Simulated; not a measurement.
# Structural relaxation of random alloy of the hcp Ru-Mo line, x = 0.5 (64 atoms), part 2 of 2

How does random alloy of the hcp Ru-Mo line, x = 0.5 (64 atoms) relax, and what do bonds, charges and levels look like afterwards?

Kohn-Sham DFT, PBE, PAW (set soft_2), plane waves.

The cell: 32 Mo and 32 Ru. The host structure and its lattice constant were typed by rule, without a check against the phase diagram.

So far. Step 3 (Cell and atoms relaxed): The relaxation changed the energy by -39.1 meV/atom, and atoms moved by 0.18 Å r.m.s., 0.45 Å at most.

**5. Single point at the relaxed geometry (continued)**

Electrostatic potential energy in the ab plane at fractional z = 0.000, with atoms of Mo and Ru within 0.2 Å of it. With pseudopotentials it is smooth inside the atoms' cores, unlike the true potential.

Ten even steps from '_' (-76 eV) to '@' (22 eV), each cell a mean:
```
..--**@@@@**::__..++@@@@@@**::__::**@@@@@@%%++----**%%@@%%++::
++##@@@@@@##++++##@@@@@@@@%%****%%@@@@@@@@%%####%%@@@@@@%%++==
@@@@@@@@@@@@@@@@@@@@@@@@@@@@@@@@@@@@@@@@@@@@@@@@@@@@@@@@@@%%%%
@@%%%%@@@@@@@@%%##****%%@@@@@@@@##****%%@@@@@@@@%%%%@@@@@@@@@@
----++%%@@@@##==::::++%%@@@@%%++::::==##@@@@%%++--++%%@@@@@@##
____++%%@@%%==....--**@@@@%%++::__::++%%@@##::____--%%@@@@**..
__--%%@@@@##==--==**@@@@@@%%++----++%%@@%%==____::##@@@@##--__
**%%@@@@@@%%####%%@@@@@@@@%%####%%@@@@@@%%++--++##@@@@@@%%++==
@@@@@@@@@@@@@@@@@@@@@@@@@@@@@@@@@@@@@@@@@@%%%%@@@@@@@@@@@@@@@@
%%****%%@@@@@@@@##++++##@@@@@@@@%%%%%%@@@@@@@@%%####%%@@@@@@@@
::__--##@@@@%%**::..--**@@@@%%**====**%%@@@@**--..--##@@@@@@**
____==%%@@@@**--....==%%@@%%++::..--**@@@@**..____==%%@@@@**..
..==%%@@@@%%**==--++%%@@@@**--..::++%%@@%%==__..--%%@@@@%%++..
##@@@@@@@@@@%%##%%@@@@@@%%**====**%%@@@@%%**++**%%@@@@@@@@####
@@@@@@@@@@@@@@@@@@@@@@@@@@%%%%%%@@@@@@@@@@@@@@@@@@@@@@@@@@@@@@
%%**++**%%@@@@@@@@%%@@@@@@@@@@@@%%%%%%@@@@@@@@%%**++##%%@@@@@@
==..::==%%@@@@##====**@@@@@@%%**====**%%@@@@##==::::++%%@@@@##
....--**@@%%++..__..**@@@@%%++....--**@@@@##==....--##@@@@%%==
--==##@@@@##::____==%%@@@@**--..::++%%@@@@**==--==##@@@@@@##==
%%@@@@@@@@##==--**%%@@@@%%**++++##@@@@@@@@%%####%%@@@@@@@@%%%%
@@@@@@@@@@@@%%@@@@@@@@@@@@@@%%@@@@@@@@@@@@@@@@@@@@@@@@@@@@@@@@
@@%%%%@@@@@@@@@@%%##%%@@@@@@@@@@####%%@@@@@@@@@@##****%%@@@@@@
++==++##@@@@%%++::::++%%@@@@%%==..::++%%@@@@%%++::::==##@@@@%%
....==##@@%%==____..**@@@@%%--____..**@@@@%%++::__::++%%@@##==
```
Columns run along a (11.0 Å; values clipped at the 3rd and 97th percentile), rows up along b (11.4 Å). Atoms in or near the plane, at fractional coordinates: Mo at (0.01, 0.99), Mo at (0.04, 0.28), Ru at (0.01, 0.51), Ru at (0.00, 0.75), Ru at (0.25, 0.00), Ru at (0.25, 0.24), Mo at (0.28, 0.52), Mo at (0.26, 0.77), Ru at (0.51, 0.01), Mo at (0.51, 0.25), Mo at (0.51, 0.49), Mo at (0.53, 0.77), Mo at (0.78, 0.02), Mo at (0.77, 0.27) and more.

Mean Löwdin charges: Mo +0.09, Ru +0.07 e (they miss 0.51 % of the electrons, so they add up to more than the cell's charge). Among metals such projection charges depend strongly on the orbitals used and are no measure of ionicity.

A closer look about Mo25, which has 13 bonded neighbours where the commonest count for Mo is 12: 14 atoms, nearest first, numbered in the order of the input, with positions taken from that point.

```csv
atom,x,y,z,distance (Å),bonds,Löwdin charge (e)
Mo25,0.00,0.00,0.00,0.00,13,0.07
Mo28,-0.45,1.36,-2.21,2.63,12,0.08
Mo45,1.33,2.34,0.08,2.69,12,0.10
Ru26,-0.20,1.45,2.27,2.70,12,0.06
Mo41,2.68,-0.38,0.12,2.71,12,0.10
Mo5,-1.26,-2.41,0.06,2.72,12,0.10
Mo22,1.10,-1.12,2.24,2.74,12,0.09
Mo24,0.97,-1.36,-2.18,2.75,12,0.11
Ru9,-2.88,-0.04,0.02,2.88,12,0.06
Mo29,-1.62,2.41,0.17,2.91,12,0.11
Ru6,-1.60,-0.93,2.27,2.93,12,0.06
Mo8,-1.80,-1.11,-2.23,3.07,12,0.10
Ru21,1.31,-2.80,0.07,3.09,12,0.07
Mo44,2.21,1.05,-2.16,3.27,13,0.08
```

The column of bonds counts only the pairs Mo-Mo within 3.27 Å, Mo-Ru within 3.27 Å, Ru-Ru within 3.27 Å; other neighbours, such as metal atoms beside each other in a compound, aren't counted, and periodic images can show an atom twice.

**6. K-mesh 3×3×3**

A denser mesh tests the sampling of the Brillouin zone.

File input.yaml:

```yaml
crystal:
  lattice:
    - [11.03098, -0.23152, 0.02136]
    - [-5.71599, 9.8717, -0.0036]
    - [0.01723, 0.00659, 8.84164]
  atoms:
    [... the 64 atom lines of step 5 ...]
kpoints:
  mp_grid: { grid: [3, 3, 3] }
hamiltonian:
  xc: pbe
scf:
  occupations: { method: fermi_dirac, width: 0.1 }
output:
  forces: true
  stress: true
  populations: true
  dos:
    method: { smearing: { sigma: 0.08 } }
    de: 0.05
    projected: { site_lists: { Mo: [Mo], Ru: [Ru] } }
  eigenvalues: true
```

On the command line:

```
$ dft run input.yaml --threads 6 --pin off --max-ram 76800MiB --backend cuda --events-out ev --progress --plain --runs-dir out
```

Run time: 11 s. Hardware: 1 × NVIDIA H100 80GB HBM3 with 6 threads of AMD EPYC 7R13 (Zen 3), shared host; peak memory 2.5 GiB.

That memory is the host's; the program planned up to 25.9 GiB on the GPU.

Geometry and reference: those of the single point at the relaxed geometry.

Forces differ from those of the single point at the relaxed geometry by 36 meV/Å r.m.s.; the energy by -2.0 meV/atom and the pressure by +0.13 GPa. It took 11 s and 8 cycles; the reference's time can't be set against it, since the two runs asked for unlike analyses.

**7. Functional r2SCAN (500 eV)**

The meta-GGA r2SCAN uses the kinetic energy density as well as the density and its gradient. Besides, the cutoff goes from 420 to 500 eV.

This step: Kohn-Sham DFT, r2SCAN, PAW (set soft_2), plane waves.

input.yaml: that of step 6 with these lines changed.

```diff
@@ -8,5 +8,5 @@
 kpoints:
-  mp_grid: { grid: [3, 3, 3] }
+  mp_grid: { grid: [2, 2, 2] }
 hamiltonian:
-  xc: pbe
+  xc: r2scan
 scf:
```

Elapsed: 9.6 s, on 1 × NVIDIA H100 80GB HBM3 with 6 threads; peak memory 2.9 GiB.

That memory is the host's; the program planned up to 17.8 GiB on the GPU.

Geometry and reference: those of the single point at the relaxed geometry.

Forces differ from those of the single point at the relaxed geometry by 76 meV/Å r.m.s.; the pressure by -4.5 GPa. It took 9.6 s and 14 cycles; the reference's time can't be set against it, since the two runs asked for unlike analyses.

**8. Functional PBEsol**

PBEsol restores the gradient expansion of exchange for slowly varying densities and usually gives shorter bonds in solids than PBE.

This step: Kohn-Sham DFT, PBEsol, PAW (set soft_2), plane waves.

input.yaml: that of step 7 with these lines changed.

```diff
@@ -10,3 +10,3 @@
 hamiltonian:
-  xc: r2scan
+  xc: pbesol
 scf:
```

The job ended after 5.5 s (1 × NVIDIA H100 80GB HBM3 with 6 threads; peak memory 2.5 GiB).

That memory is the host's; the program planned up to 16.8 GiB on the GPU.

Geometry and reference: those of the single point at the relaxed geometry.

Forces differ from those of the single point at the relaxed geometry by 32 meV/Å r.m.s.; the pressure by -8.9 GPa.

**9. All settings compared**

Differences are against the single point at the relaxed geometry (Kohn-Sham DFT, PBE, PAW (set soft_2), plane waves), whose r.m.s. force component is 0.0123 eV/Å. Energies are set beside the reference only for runs with its functional, potentials and electron count. Times are for 1 × NVIDIA H100 80GB HBM3 with 6 threads of AMD EPYC 7R13 (Zen 3), shared host. The reference's time includes grids, which some other runs skip.

```csv
run,"Δ force, r.m.s. (meV/Å)",Δ energy (meV/atom),Δ pressure (GPa),cycles,time,host memory (GiB),planned on the GPU (GiB)
reference,-,-,-,8,6.8 s,2.5,17
k-mesh 3×3×3,35.9,-1.97,0.129,8,11 s,2.5,26
functional r2SCAN (500 eV),76.1,-,-4.52,14,9.6 s,2.9,18
functional PBEsol,32.3,-,-8.92,7,5.5 s,2.5,17
```

**10. What came out**

```json
{"energy change in the relaxation": "-39.14 meV/atom", "r.m.s. displacement": "0.176 Å", "largest displacement": "0.449 Å", "free energy per atom": "-5417.2892 eV/atom", "density": "11.01 g/cm³", "pressure": "-0.008659 GPa", "r.m.s. force component": "0.01234 eV/Å", "wall time of the 6 DFT runs": "55 s"}
```

**Reading.** Relaxation lowers the energy by 39.1 meV/atom and moves atoms by 0.18 Å r.m.s.; the r.m.s. force component goes from 0.49 to 0.012 eV/Å. Displacements are taken in the final cell, so they leave out its strain. By the final cutoffs 0 of 384 bonded pairs parted and 1 joined. The cell grew by 2.0 % in volume. First to last step the energy falls by 2.505 eV, across changes of basis; the largest move, 0.45 Å, is that of Mo4. The Mo-Mo bonds change most in mean length: from 2.743 Å (spread 0.028) to 2.821 Å (spread 0.139), and their number from 97 to 98. Counting bonds as in the table, 94 % of Mo atoms have 12 and all Ru atoms have 12 bonded neighbours. 196 levels are partly filled, by over 2 % (on the run's k-points), as in a metal.

Among the changes of functional, dispersion, potentials or spin set against this reference, functional r2SCAN (500 eV) moves the forces most, by 76 meV/Å r.m.s.

[Logs are printed without paths, hosts, clocks, repeated set-up lines and the standing remarks that a program may print on its own settings, such as how far it seeks lower states.]

[Hosts, paths, dates, database ids (printed as entryN), source tags and the programs' standing remarks are cut or masked in the printed files.]
